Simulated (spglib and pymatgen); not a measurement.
Space group Pnma (No. 62); a = 12.0683 Å, b = 3.8069 Å, c = 10.5732 Å, α = β = γ = 90.00°

```
atom  site  symmetry       x       y       z
----  ----  --------  ------  ------  ------
Y       4c       .m.  0.2012  0.7500  0.4186
Co      4c       .m.  0.1963  0.7500  0.1170
Co      4c       .m.  0.0095  0.2500  0.7960
Co      4c       .m.  0.3256  0.2500  0.2150
Co      4c       .m.  0.0672  0.2500  0.0290
Co      4c       .m.  0.0113  0.2500  0.4042
As      4c       .m.  0.3845  0.2500  0.4168
As      4c       .m.  0.1085  0.2500  0.6007
As      4c       .m.  0.1334  0.2500  0.2290
```

Problem. Compute the powder pattern for Cu Kα radiation (λ = 1.54184 Å).

Solution. Simulated powder pattern, Cu Kα, λ = 1.54184 Å (kinematic, ideal powder, no thermal factors, no anomalous dispersion; the 30 strongest lines at most, above 1 %, up to 2θ = 90°):

```json
[
 {"2θ (°)": "33.50", "I/Imax (%)": "13", "hkl": "(311)"},
 {"2θ (°)": "34.69", "I/Imax (%)": "14", "hkl": "(013)"},
 {"2θ (°)": "34.74", "I/Imax (%)": "17", "hkl": "(104)"},
 {"2θ (°)": "36.68", "I/Imax (%)": "37", "hkl": "(312)"},
 {"2θ (°)": "37.85", "I/Imax (%)": "100", "hkl": "(213)"},
 {"2θ (°)": "38.06", "I/Imax (%)": "61", "hkl": "(410)"},
 {"2θ (°)": "38.25", "I/Imax (%)": "8.3", "hkl": "(501)"},
 {"2θ (°)": "39.03", "I/Imax (%)": "26", "hkl": "(411)"},
 {"2θ (°)": "39.31", "I/Imax (%)": "15", "hkl": "(403)"},
 {"2θ (°)": "42.29", "I/Imax (%)": "25", "hkl": "(114)"},
 {"2θ (°)": "43.45", "I/Imax (%)": "15", "hkl": "(105)"},
 {"2θ (°)": "44.34", "I/Imax (%)": "9.7", "hkl": "(214)"},
 {"2θ (°)": "46.23", "I/Imax (%)": "13", "hkl": "(413)"},
 {"2θ (°)": "47.59", "I/Imax (%)": "7.4", "hkl": "(314)"},
 {"2θ (°)": "47.78", "I/Imax (%)": "72", "hkl": "(020)"},
 {"2θ (°)": "47.82", "I/Imax (%)": "41", "hkl": "(512)"},
 {"2θ (°)": "48.42", "I/Imax (%)": "9.3", "hkl": "(602)"},
 {"2θ (°)": "49.29", "I/Imax (%)": "8.5", "hkl": "(015)"},
 {"2θ (°)": "49.91", "I/Imax (%)": "20", "hkl": "(115)"},
 {"2θ (°)": "51.89", "I/Imax (%)": "17", "hkl": "(006)+(414)"},
 {"2θ (°)": "52.37", "I/Imax (%)": "45", "hkl": "(603)"},
 {"2θ (°)": "54.64", "I/Imax (%)": "24", "hkl": "(315)"},
 {"2θ (°)": "59.51", "I/Imax (%)": "7.3", "hkl": "(711)"},
 {"2θ (°)": "60.42", "I/Imax (%)": "6.5", "hkl": "(124)"},
 {"2θ (°)": "63.53", "I/Imax (%)": "7.2", "hkl": "(423)"},
 {"2θ (°)": "66.55", "I/Imax (%)": "8.0", "hkl": "(125)"},
 {"2θ (°)": "73.19", "I/Imax (%)": "11", "hkl": "(026)"},
 {"2θ (°)": "73.59", "I/Imax (%)": "31", "hkl": "(623)"},
 {"2θ (°)": "80.56", "I/Imax (%)": "7.8", "hkl": "(318)"},
 {"2θ (°)": "82.33", "I/Imax (%)": "9.2", "hkl": "(233)"}
]
```

Coordinates from mp-1207655 of the Materials Project (computed, not measured). By spglib and pymatgen, symprec 0.01 Å.
